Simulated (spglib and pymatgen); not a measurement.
# EuBRh₃ in Pm-3m

Space group Pm-3m (No. 221); a = b = c = 4.226 Å, α = β = γ = 90.00°

| atom | site | symmetry | x | y | z |
|---|---|---|---|---|---|
| Eu | 1a | m-3m | 0.0000 | 0.0000 | 0.0000 |
| B | 1b | m-3m | 0.5000 | 0.5000 | 0.5000 |
| Rh | 3c | 4/mm.m | 0.0000 | 0.5000 | 0.5000 |

The cell is strained by +2 % along [110]; perpendicular directions and fractional coordinates are kept.

Problem. What space group results, and how do the sites split?

Solution. Orthorhombic, point group mmm (order 8, from 48), Pearson symbol oS10. (No energy is implied.) Sites in one of the equivalent settings:

Space group Cmmm (No. 65); a = 5.976 Å, b = 6.096 Å, c = 4.226 Å, α = β = γ = 90.00°

| atom | site | symmetry | x | y | z |
|---|---|---|---|---|---|
| Eu | 2a | mmm | 0.0000 | 0.0000 | 0.0000 |
| B | 2c | mmm | 0.0000 | 0.5000 | 0.5000 |
| Rh | 4f | ..2/m | 0.2500 | 0.2500 | 0.5000 |
| Rh | 2b | mmm | 0.0000 | 0.5000 | 0.0000 |

Coordinates from mp-510377 of the Materials Project (computed, not measured). (spglib and pymatgen; tolerance 0.01 Å.)
